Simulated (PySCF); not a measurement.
Gas-phase reaction: 2 c-Si3H6 + 3 H2 → 3 Si2H6

Method: PySCF energies plus ideal-gas RRHO corrections (1 bar). † marks an energy on the PBE0/def2-TZVP geometry and frequencies. CCSD(T) freezes the core. All species are closed-shell singlets. c-Si3H6: computed as isolated molecules; such fragments, hydroxides, amides, oligomers or adducts are transient or little studied in the gas. CCSD(T) isn't extrapolated to the basis-set limit; its ΔH°(298 K) is -334.1 kJ in def2-SVP and -312.1 kJ in def2-TZVPP. The harmonic model lacks anharmonicity and excited electronic states, which grow with temperature; levels with a mode under 35 cm⁻¹ are left out. Internal rotation in Si2H6 is treated as a harmonic vibration of one conformer, which makes the entropy rough.

```tsv
level	ΔE electronic, kJ	ΔH°(298 K), kJ	ΔS°(298 K), J/K	ΔG°(1400 K), kJ
CCSD(T)/def2-TZVPP†	-341	-312	-184	-22
M06-2X/def2-TZVP†	-325	-296	-184	-7
PBE/def2-TZVP†	-285	-256	-184	33
PBE0/def2-QZVP†	-318	-289	-184	1
PBE0/def2-SVP†	-333	-304	-184	-14
r2SCAN/def2-TZVP†	-305	-276	-184	14
```
ΔH° is lowest at CCSD(T)/def2-TZVPP† and highest at PBE/def2-TZVP†. No reference value is set beside these.
